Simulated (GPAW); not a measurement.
Consider rock-salt (TiN)1-x(TiC)x, x = 0.125.

```xyz
16
Lattice="0.0000 4.2510 4.2510 4.2510 0.0000 4.2510 4.2510 4.2510 0.0000" Properties=species:S:1:pos:R:3 pbc="T T T"
Ti    4.2530    8.5000    4.2521
N     2.1281    4.2476    4.2501
Ti    6.3787    6.3705    8.4858
N     4.2519    6.3735    4.2499
Ti    6.3822    8.4852    6.3790
N     4.2522    4.2478    6.3763
Ti    4.2684    6.3766    6.3756
C     6.3781    6.3748    6.3768
Ti    8.4895    6.3696    6.3772
N     2.1284    2.1226    2.1259
Ti    6.3739    4.2625    6.3726
N     4.2519    4.2485    2.1256
Ti    6.3785    6.3753    4.2673
N     4.2525    2.1230    4.2512
Ti    4.2523    4.2503    4.2519
N     6.3785    4.2474    4.2510
```

Absorber: atom 3, with 1 C at 2.11 Å, 4 N at 2.12 Å and 1 N at 2.14 Å (octahedral). Method: GPAW, LDA, excited-electron core hole (neutral cell), 16-atom cell with 6.0 Å between holes, 6×6×6 k points, dipole transitions, Gaussian full width 0.94 eV up to 4 eV, rising linearly to 3.5 eV at 25 eV.

**Question.** Predict the near-edge structure at the Ti K edge.

Main maxima up to 29 eV above the zero (height): 4.4 eV (0.51), 9.0 eV (0.81) and 16.9 eV (2.56). A K edge sees empty p states. The first eV above the zero hold little dipole weight, as the lowest empty bands are of d character; the main edge, of 4p character, rises through 0.6 near 8 eV above the zero. The total-energy difference is 4970.48 eV. One term is added: -22.68 eV, since the hole is spin-paired here and a spin-polarised one costs that much less in the free atom (computed apart). The photon energy is then 4947.80 eV. The tabulated edge of the element is 4966 eV. The functional leaves an error in such absolute values: in the free atom LDA prices this hole 13.2 eV below PBE (computed apart), and PBE is itself good to a few eV.

The Ti K spectrum (energy from the lowest empty level; intensity scaled to a mean of 1 over the first 20 eV):

```tsv
E (eV)	isotropic	ε ∥ x	ε ∥ z
-2.0	0.00	0.00	0.00
-1.5	0.00	0.00	0.00
-1.0	0.00	0.00	0.00
-0.5	0.00	0.00	0.01
0.0	0.02	0.01	0.03
0.5	0.04	0.03	0.05
1.0	0.06	0.06	0.07
1.5	0.10	0.09	0.10
2.0	0.16	0.15	0.18
2.5	0.18	0.14	0.26
3.0	0.16	0.12	0.22
3.5	0.25	0.22	0.30
4.0	0.45	0.41	0.54
4.5	0.51	0.46	0.60
5.0	0.37	0.32	0.47
5.5	0.21	0.18	0.26
6.0	0.12	0.12	0.14
6.5	0.16	0.17	0.15
7.0	0.30	0.32	0.26
7.5	0.49	0.52	0.42
8.0	0.67	0.73	0.55
8.5	0.78	0.86	0.62
9.0	0.81	0.89	0.65
9.5	0.79	0.85	0.68
10.0	0.76	0.78	0.73
10.5	0.76	0.75	0.78
11.0	0.82	0.82	0.83
11.5	0.98	1.01	0.92
12.0	1.22	1.28	1.09
12.5	1.45	1.52	1.30
13.0	1.58	1.64	1.47
13.5	1.62	1.65	1.57
14.0	1.64	1.66	1.60
14.5	1.69	1.72	1.64
15.0	1.82	1.86	1.72
15.5	2.03	2.10	1.88
16.0	2.28	2.38	2.09
16.5	2.50	2.60	2.28
17.0	2.56	2.65	2.37
17.5	2.42	2.48	2.31
18.0	2.13	2.14	2.10
18.5	1.77	1.75	1.82
19.0	1.46	1.41	1.55
19.5	1.24	1.19	1.34
20.0	1.10	1.06	1.19
20.5	1.02	0.99	1.09
21.0	0.97	0.95	1.00
21.5	0.91	0.91	0.93
22.0	0.86	0.86	0.86
22.5	0.81	0.82	0.80
23.0	0.77	0.78	0.75
23.5	0.74	0.75	0.71
24.0	0.72	0.73	0.69
24.5	0.72	0.73	0.69
25.0	0.74	0.75	0.71
25.5	0.78	0.79	0.76
26.0	0.85	0.86	0.83
26.5	0.94	0.94	0.93
27.0	1.04	1.04	1.04
27.5	1.15	1.14	1.16
28.0	1.23	1.22	1.25
28.5	1.29	1.28	1.32
29.0	1.32	1.31	1.35
29.5	1.33	1.31	1.36
```

Quadrupole 1s→3d transitions, which feed the pre-edge, are not in the dipole spectrum. The holes are only 6.0 Å apart, so the shape is probably not converged with cell size; no larger cell was run here.

Wall times in the study that this comes from, which may hold more runs than are used here (GPAW, LDA, Ti8CN7, 16 atoms, cutoff 500 eV), all on 4 MPI ranks of AMD EPYC 7B13 (Zen 3), shared host:

| run | k-mesh | spectrum's k-mesh | empty bands | core hole | wall time |
| --- | --- | --- | --- | --- | --- |
| SCF | 4×4×4 | – | – | – | 91 s |
| core-level spectrum | 5×5×5 | 6×6×6 | 121 | XCH | 7.7 min |

[Banner, clock and machine lines of the logs are left out without a mark of their own.]

[Logs are printed without paths, hosts, clocks, repeated set-up lines and the standing remarks that a program may print on its own settings, such as how far it seeks lower states.]

[Hosts, paths, dates, database ids (printed as entryN), source tags and the programs' standing remarks are cut or masked in the printed files.]

[Lists of maxima count a maximum above −3 eV only where it reaches 4 % of the highest in the window and stands out from its surroundings by 2 % of it (1.5 % where it reaches 55 %); shoulders and weaker maxima are passed over, and of the rest the first, up to two pre-edge ones and the few strongest are named.]
